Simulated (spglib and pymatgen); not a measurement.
```yaml
crystal:
  lattice:
    - [-2.05260, 2.05260, 4.00265]
    - [2.05260, -2.05260, 4.00265]
    - [2.05260, 2.05260, -4.00265]
  atoms:
    - { symbol: Pd, position: [0.00000, 0.00000, 0.00000] }
    - { symbol: Au, position: [0.75000, 0.25000, 0.50000] }
    - { symbol: Au, position: [0.25000, 0.75000, 0.50000] }
    - { symbol: Au, position: [0.50000, 0.50000, 0.00000] }
```

**Question.** Compute the reciprocal basis b1, b2, b3 (a_i·b_j = 2π δ_ij).

**Answer.** rows in 1/Å:
```
0.0000  1.5305  0.7849
1.5305  0.0000  0.7849
1.5305  1.5305  0.0000
```

Zone volume 3.677 Å⁻³.

**Question.** Reduce the Γ-centred 16×16×16 Monkhorst–Pack mesh by symmetry and time reversal: how many points are left?

**Answer.** 349 of 4096.

**Question.** Which high-symmetry points and path would a band plot use?

**Answer.** One answer among several that fit: the path of Hinuma et al. (seekpath, lattice type tI2): Γ–X, X–P, P–N, N–Γ, Γ–M, M–S, S_0–Γ, X–R, G–M.

```csv
point,k1,k2,k3
Γ,0.0000,0.0000,0.0000
X,0.0000,0.0000,0.5000
P,0.2500,0.2500,0.2500
N,0.0000,0.5000,0.0000
M,0.5000,0.5000,-0.5000
S,0.3157,0.6843,-0.3157
S_0,-0.3157,0.3157,0.3157
R,-0.1315,0.1315,0.5000
G,0.5000,0.5000,-0.1315
```

The structure is the DFT-relaxed one (GGA, GGA+U or r2SCAN) of Materials Project entry mp-973839. Analysis: spglib and pymatgen, 0.01 Å.
